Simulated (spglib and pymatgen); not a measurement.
# Hf$_{3}$(Ni$_{10}$B$_{3}$)$_{2}$ structure problem

Space group Fm-3m (No. 225); a = 10.654 Å, b = 10.654 Å, c = 10.654 Å, α = 90.00°, β = 90.00°, γ = 90.00°

```tsv
atom	site	symmetry	x	y	z
Hf	4a	m-3m	0.0000	0.0000	0.0000
Hf	8c	-43m	0.2500	0.2500	0.2500
Ni	32f	.3m	0.3859	0.3859	0.3859
Ni	48h	m.m2	0.0000	0.1720	0.1720
B	24e	4m.m	0.0000	0.0000	0.2665
```

Primitive lattice vectors (Å):
```
0.0000  5.3268  5.3268
5.3268  0.0000  5.3268
5.3268  5.3268  0.0000
```

### Question
Compute the reciprocal basis b1, b2, b3 (a_i·b_j = 2π δ_ij).

### Answer
rows in 1/Å:
```
-0.5898   0.5898   0.5898
 0.5898  -0.5898   0.5898
 0.5898   0.5898  -0.5898
```

Zone volume 0.8205 Å⁻³.

### Question
Reduce the Γ-centred 7×7×7 Monkhorst–Pack mesh by symmetry and time reversal: how many points are left?

### Answer
20 of 343.

### Question
Give a standard band path and its points in this reciprocal basis.

### Answer
This is not unique; one that fits is the path of Hinuma et al. (seekpath, lattice type cF2): Γ–X, X–U, K–Γ, Γ–L, L–W, W–X.

| point | k1 | k2 | k3 |
|---|---|---|---|
| Γ | 0.0000 | 0.0000 | 0.0000 |
| X | 0.5000 | 0.0000 | 0.5000 |
| U | 0.6250 | 0.2500 | 0.6250 |
| K | 0.3750 | 0.3750 | 0.7500 |
| L | 0.5000 | 0.5000 | 0.5000 |
| W | 0.5000 | 0.2500 | 0.7500 |

Structure: Materials Project mp-1193581, relaxed with DFT. (spglib and pymatgen; tolerance 0.01 Å.)
